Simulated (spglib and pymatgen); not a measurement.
Space group P6₃/mmc (No. 194); a = b = 5.0048 Å, c = 16.0460 Å, α = β = 90.00°, γ = 120.00°

```tsv
atom	site	symmetry	x	y	z
Nd	2d	-6m2	0.6667	0.3333	0.2500
Mg	4f	3m.	0.6667	0.3333	0.0310
Cu	2c	-6m2	0.3333	0.6667	0.2500
Cu	12k	.m.	0.1680	0.3359	0.1226
Cu	2b	-6m2	0.0000	0.0000	0.2500
Cu	2a	-3m.	0.0000	0.0000	0.0000
```

Problem. Which reflections appear in the electron diffraction pattern down [110]?

Solution. one of each Friedel pair, out to 0.47 1/Å (kinematic intensities, thin crystal, no double diffraction; above 0.5 % of the strongest):

```csv
hkl,g (1/Å),d (Å),I (%)
002,0.125,8.023,10.0
1 -1 0,0.231,4.334,0.5
1 -1 2,0.262,3.813,1.8
1 -1 -2,0.262,3.813,1.8
1 -1 3,0.297,3.367,4.5
1 -1 -3,0.297,3.367,4.5
1 -1 4,0.340,2.944,1.3
1 -1 -4,0.340,2.944,1.3
006,0.374,2.674,12
1 -1 5,0.388,2.579,10
1 -1 -5,0.388,2.579,10
1 -1 6,0.439,2.276,1.5
1 -1 -6,0.439,2.276,1.5
2 -2 0,0.461,2.167,8.7
2 -2 1,0.466,2.148,20
2 -2 -1,0.466,2.148,20
```

Coordinates from mp-13221 of the Materials Project (computed, not measured). (spglib and pymatgen; tolerance 0.01 Å.)
